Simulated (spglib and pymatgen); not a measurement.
Space group Cmcm (No. 63); a = 4.605 Å, b = 13.452 Å, c = 6.646 Å, α = 90.00°, β = 90.00°, γ = 90.00°

```json
[
 {"atom": "La", "site": "4c", "symmetry": "m2m", "x": "0.0000", "y": "0.7250", "z": "0.2500"},
 {"atom": "La", "site": "4c", "symmetry": "m2m", "x": "0.0000", "y": "0.4485", "z": "0.2500"},
 {"atom": "Si", "site": "8f", "symmetry": "m..", "x": "0.0000", "y": "0.0913", "z": "0.0639"}
]
```

In the conventional cell, repeated periodically, the La atom at (0.0000, 0.4485, 0.2500) of the first cell is replaced by Sc; no atom relaxes.

Problem. Give the symmetry of the changed crystal and its independent sites.

Solution. Orthorhombic, point group mm2 (order 4, from 8), Pearson symbol oP16. Geometry alone; nothing is said of energy. Sites in one of the equivalent settings:

Space group Pmm2 (No. 25); a = 4.6049 Å, b = 6.6460 Å, c = 13.4516 Å, α = β = γ = 90.00°

| atom | site | symmetry | x | y | z |
|---|---|---|---|---|---|
| La | 1b | mm2 | 0.0000 | 0.5000 | 0.2750 |
| La | 1c | mm2 | 0.5000 | 0.0000 | 0.2250 |
| La | 1d | mm2 | 0.5000 | 0.5000 | 0.0515 |
| La | 1a | mm2 | 0.0000 | 0.0000 | 0.4485 |
| Si | 2g | m.. | 0.0000 | 0.1861 | 0.0913 |
| Si | 2h | m.. | 0.5000 | 0.3139 | 0.4087 |
| La | 1d | mm2 | 0.5000 | 0.5000 | 0.7750 |
| La | 1a | mm2 | 0.0000 | 0.0000 | 0.7250 |
| Sc | 1b | mm2 | 0.0000 | 0.5000 | 0.5515 |
| La | 1c | mm2 | 0.5000 | 0.0000 | 0.9485 |
| Si | 2h | m.. | 0.5000 | 0.1861 | 0.5913 |
| Si | 2g | m.. | 0.0000 | 0.3139 | 0.9087 |

Structure: Materials Project mp-7083, relaxed with DFT. By spglib and pymatgen, symprec 0.01 Å.
